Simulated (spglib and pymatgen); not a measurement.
Space group P4/nmm, origin choice 1 (No. 129); a = b = 4.4170 Å, c = 11.7201 Å, α = β = γ = 90.00°

| atom | site | symmetry | x | y | z |
|---|---|---|---|---|---|
| Sr | 2c | 4mm | 0.0000 | 0.5000 | 0.2331 |
| Mn | 2b | -4m2 | 0.5000 | 0.5000 | 0.5000 |
| Sb | 2a | -4m2 | 0.0000 | 0.0000 | 0.0000 |
| Sb | 2c | 4mm | 0.5000 | 0.0000 | 0.3589 |

In the conventional cell, repeated periodically, the Sb atom at (0.5000, 0.0000, 0.3589) of the first cell is removed; no atom relaxes.

**Question.** What space group results, and how do the sites split?

**Answer.** Tetragonal, point group 4mm (order 8, from 16), Pearson symbol tP7. Sites in one of the equivalent settings:

Space group P4mm (No. 99); a = b = 4.417 Å, c = 11.720 Å, α = β = γ = 90.00°

```json
[
 {"atom": "Sr", "site": "1a", "symmetry": "4mm", "x": "0.0000", "y": "0.0000", "z": "0.2331"},
 {"atom": "Sr", "site": "1b", "symmetry": "4mm", "x": "0.5000", "y": "0.5000", "z": "0.7670"},
 {"atom": "Mn", "site": "2c", "symmetry": "2mm.", "x": "0.0000", "y": "0.5000", "z": "0.5000"},
 {"atom": "Sb", "site": "2c", "symmetry": "2mm.", "x": "0.0000", "y": "0.5000", "z": "0.0000"},
 {"atom": "Sb", "site": "1a", "symmetry": "4mm", "x": "0.0000", "y": "0.0000", "z": "0.6411"}
]
```

Coordinates from mp-1079721 of the Materials Project (computed, not measured). Worked out with spglib and pymatgen to 0.01 Å.
